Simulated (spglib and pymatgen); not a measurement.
An unreduced description of a crystal follows.

```yaml
crystal:
  lattice:
    - [1.97122, 1.97122, 6.86114]
    - [-3.94244, 0.00000, 13.72227]
    - [5.91366, -1.97122, -6.86114]
  atoms:
    - { symbol: Ir, position: [0.18420, 0.62095, 0.59461] }
    - { symbol: Ir, position: [0.43420, 0.12095, 0.84461] }
    - { symbol: Ir, position: [0.68420, 0.62095, 0.09461] }
    - { symbol: Ir, position: [0.93420, 0.12095, 0.34461] }
    - { symbol: P, position: [0.13788, 0.02831, 0.54829] }
    - { symbol: P, position: [0.63788, 0.02831, 0.04829] }
    - { symbol: P, position: [0.98052, 0.71359, 0.39093] }
    - { symbol: P, position: [0.48052, 0.71359, 0.89093] }
    - { symbol: Rb, position: [0.80920, 0.37095, 0.21961] }
    - { symbol: Rb, position: [0.30920, 0.37095, 0.71961] }
```

Question: Determine the space group and list the independent atoms.

Answer: Tetragonal, point group 4/mmm, Pearson symbol tI10; the primitive cell holds 5 atoms. Sites, in one of the equivalent choices of origin:

Space group I4/mmm (No. 139); a = b = 3.9424 Å, c = 13.7223 Å, α = β = γ = 90.00°

```csv
atom,site,symmetry,x,y,z
Rb,2a,4/mmm,0.0000,0.0000,0.0000
P,4e,4mm,0.0000,0.0000,0.3426
Ir,4d,-4m2,0.0000,0.5000,0.2500
```

Structure: Materials Project mp-1206529, relaxed with DFT. Worked out with spglib and pymatgen to 0.01 Å.
